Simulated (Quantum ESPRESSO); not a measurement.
Output of a Quantum ESPRESSO run (abridged):

```
     G-vector sticks info
     --------------------
     sticks:   dense  smooth     PW     G-vecs:    dense   smooth      PW
     Sum        1101    1101    325                29019    29019    4577

     bravais-lattice index     =            0
     lattice parameter (alat)  =       6.3839  a.u.
     unit-cell volume          =     273.5976 (a.u.)^3
     number of atoms/cell      =            2
     number of atomic types    =            2
     number of electrons       =        13.00
     number of Kohn-Sham states=           11
     kinetic-energy cutoff     =      85.0000  Ry
     charge density cutoff     =     340.0000  Ry
     scf convergence threshold =      1.0E-10
     mixing beta               =       0.7000
     number of iterations used =            8  plain     mixing
     Exchange-correlation= PBESOL
                           (   1   4  10   8   0   0   0)

     crystal axes: (cart. coord. in units of alat)
               a(1) = (   1.000000   0.000000   0.000000 )
               a(2) = (   0.000000   1.000000   0.000000 )
               a(3) = (   0.000000   0.000000   1.051631 )

     reciprocal axes: (cart. coord. in units 2 pi/alat)
               b(1) = (  1.000000  0.000000  0.000000 )
               b(2) = (  0.000000  1.000000  0.000000 )
               b(3) = (  0.000000  0.000000  0.950904 )

     ./Li.upf
     Pseudo is Norm-conserving, Zval =  3.0
     Using radial grid of 1944 points,  4 beta functions with:

     ./Mg.upf
     Pseudo is Norm-conserving, Zval = 10.0
     Using radial grid of 1510 points,  4 beta functions with:

     atomic species   valence    mass     pseudopotential
     Li                3.00     6.94000     Li( 1.00)
     Mg               10.00    24.30500     Mg( 1.00)

     No symmetry found

   Cartesian axes

     site n.     atom                  positions (alat units)
         1        Li     tau(   1) = (   0.0005240  -0.0011790   0.0115101  )
         2        Mg     tau(   2) = (   0.4994760   0.5011790   0.5143055  )

     number of k points=   148  Methfessel-Paxton smearing, width (Ry)=  0.0073

     Number of k-points >= 100: set verbosity='high' to print them.

     Dense  grid:    29019 G-vectors     FFT dimensions: (  40,  40,  40)

     Initial potential from superposition of free atoms

     starting charge      12.9945, renormalised to      13.0000

     Self-consistent Calculation

     iteration #  1     ecut=    85.00 Ry     beta= 0.70
     Davidson diagonalization with overlap
     ethr =  1.00E-02,  avg # of iterations =  6.4

     Threshold (ethr) on eigenvalues was too large:
     Diagonalizing with lowered threshold

     Davidson diagonalization with overlap
     ethr =  8.83E-05,  avg # of iterations =  2.6

     total energy              =    -132.92792853 Ry
     estimated scf accuracy    <       0.01154000 Ry

     iteration #  2     ecut=    85.00 Ry     beta= 0.70
     Davidson diagonalization with overlap
     ethr =  8.88E-05,  avg # of iterations =  2.0

     total energy              =    -132.92890649 Ry
     estimated scf accuracy    <       0.00033323 Ry

     iteration #  3     ecut=    85.00 Ry     beta= 0.70
     Davidson diagonalization with overlap
     ethr =  2.56E-06,  avg # of iterations =  3.7

     total energy              =    -132.92891909 Ry
     estimated scf accuracy    <       0.00001061 Ry

     iteration #  4     ecut=    85.00 Ry     beta= 0.70
     Davidson diagonalization with overlap
     ethr =  8.16E-08,  avg # of iterations =  1.4

     total energy              =    -132.92891963 Ry
     estimated scf accuracy    <       0.00000015 Ry

     iteration #  5     ecut=    85.00 Ry     beta= 0.70
     Davidson diagonalization with overlap
     ethr =  1.17E-09,  avg # of iterations =  2.0

     total energy              =    -132.92891964 Ry
     estimated scf accuracy    <          6.7E-09 Ry

     iteration #  6     ecut=    85.00 Ry     beta= 0.70
     Davidson diagonalization with overlap
     ethr =  5.15E-11,  avg # of iterations =  1.4

     End of self-consistent calculation

     Number of k-points >= 100: set verbosity='high' to print the bands.

     the Fermi energy is     3.6018 ev

!    total energy              =    -132.92891964 Ry
     estimated scf accuracy    <          8.1E-11 Ry
     smearing contrib. (-TS)   =      -0.00004995 Ry
     internal energy E=F+TS    =    -132.92886969 Ry

     The total energy is F=E-TS. E is the sum of the following terms:
     one-electron contribution =    -109.12583610 Ry
     hartree contribution      =      50.02763926 Ry
     xc contribution           =     -18.81122228 Ry
     ewald contribution        =     -55.01945057 Ry

     convergence has been achieved in   6 iterations

     Forces acting on atoms (cartesian axes, Ry/au):

     atom    1 type  1   force =    -0.00027709    0.00062327   -0.00616904
     atom    2 type  2   force =     0.00027709   -0.00062327    0.00616904

     Total force =     0.008778     Total SCF correction =     0.000007

          total   stress  (Ry/bohr**3)                   (kbar)     P=       -3.33
  -0.00003585  -0.00000003   0.00000033           -5.27       -0.00        0.05
  -0.00000003  -0.00003589  -0.00000074           -0.00       -5.28       -0.11
   0.00000033  -0.00000074   0.00000377            0.05       -0.11        0.55

   JOB DONE.
```

Q: What input produced this log?

A: Other spellings and defaults could give the same log, and not every line can be read from it. The input that was run (DFT, PBEsol, plane waves, PseudoDojo standard norm-conserving (PBESOL) pseudopotentials):

```fortran
&control
 calculation = 'scf',
 prefix = 'run',
 outdir = './tmp',
 pseudo_dir = './',
 tprnfor = .true.,
 tstress = .true.,
/
&system
 ibrav = 0,
 nat = 2,
 ntyp = 2,
 ecutwfc = 85,
 occupations = 'smearing',
 smearing = 'methfessel-paxton',
 degauss = 0.0073499,
/
&electrons
 conv_thr = 1.0d-10,
 mixing_beta = 0.7,
/
ATOMIC_SPECIES
Li     6.9400  Li.upf
Mg    24.3050  Mg.upf
CELL_PARAMETERS bohr
   6.3838538969     0.0000000000     0.0000000000
   0.0000000000     6.3838538969     0.0000000000
   0.0000000000     0.0000000000     6.7134599276
ATOMIC_POSITIONS crystal
Li    0.0005240000   -0.0011790000    0.0109450000
Mg    0.4994760000    0.5011790000    0.4890550000
K_POINTS automatic
7 7 6  0 0 0
```

The starting cell comes from a database of computed structures (which also holds hypothetical and non-ambient phases and stackings), without a prior relaxation at this level. Its atoms were displaced at random from the sites of space group no. 123.
